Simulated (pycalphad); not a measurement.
An equivalent pycalphad script:

```python
from pycalphad import Database, equilibrium, calculate, variables as v
import numpy as np
db = Database('COST507.tdb')
comps = ['AL', 'SN', 'ZN', 'VA']
phases = ['BCT_A5', 'FCC_A1', 'HCP_ZN', 'LIQUID']
eq = equilibrium(db, comps, phases, {v.X('SN'): 0.0184, v.X('ZN'): 0.0069, v.T: np.arange(1100, 349, -40), v.P: 101325, v.N: 1}, output=['HM', 'SM'])
```

Source of the numbers: pycalphad with the COST 507 light-alloy database (1999); pressure 1 atm. These are 1990s assessments: newer ones move some temperatures and phases. Phase fractions are per mole of atoms.

Results at three of the temperatures:

```
T = 940.00 K, P = 101325 Pa, N = 1 mol of atoms
G = -39651 J/mol, H = 29423 J/mol, S = 73.48 J/(mol K)  (SER reference)
chemical potentials (J/mol): Al -38503, Sn -83161, Zn -85824
phase             fraction      x(Al)      x(Sn)      x(Zn)
LIQUID              1.0000     0.9747     0.0184     0.0069
```

```
T = 580.00 K, P = 101325 Pa, N = 1 mol of atoms
G = -19511 J/mol, H = 7658 J/mol, S = 46.84 J/(mol K)  (SER reference)
chemical potentials (J/mol): Al -19101, Sn -33992, Zn -38820
phase             fraction      x(Al)      x(Sn)      x(Zn)
FCC_A1              0.9804     0.9932   0.000154     0.0066
LIQUID              0.0196     0.0472     0.9334     0.0194
```

```
T = 500.00 K, P = 101325 Pa, N = 1 mol of atoms
G = -15925 J/mol, H = 5442 J/mol, S = 42.73 J/(mol K)  (SER reference)
chemical potentials (J/mol): Al -15606, Sn -27259, Zn -30684
phase             fraction      x(Al)      x(Sn)      x(Zn)
FCC_A1              0.9809     0.9933   3.75e-05     0.0067
LIQUID              0.0191     0.0186     0.9638     0.0177
```

Changes of the phase set, refined by bisection:

```json
[
 {"T (K)": "919.7", "phases above": "LIQUID", "phases below": "FCC_A1 + LIQUID"},
 {"T (K)": "497.6", "phases above": "FCC_A1 + LIQUID", "phases below": "BCT_A5 + FCC_A1 + LIQUID"},
 {"T (K)": "497.4", "phases above": "BCT_A5 + FCC_A1 + LIQUID", "phases below": "BCT_A5 + FCC_A1"}
]
```

FCC_A1 is fcc; BCT_A5 is bct (Sn).
